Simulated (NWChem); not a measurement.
Two isomers of C₂H₅NOSi, each optimised at PBE0/def2-SVP with NWChem. Flexible species stand in one conformer each, which need not be the lowest. 

A: C1O[SiH2]C=N1
B: [SiH3]/C=N/C=O

Problem. Which is lower in energy, by how much, and how do their other properties compare?

Solution. A is lower by 32.3 kcal/mol in electronic energy; with zero-point energies, B − A = 27.9 kcal/mol.
|  | A | B |
|---|---|---|
| highest occupied level (eV) | -7.48 | -7.59 |
| orbital gap (eV) | 6.66 | 5.19 |
| dipole (D) | 0.95 | 3.81 |
| highest harmonic frequency (cm⁻¹) | 3156 | 2940 |
| zero-point energy (kcal/mol) | 44.8 | 40.5 |
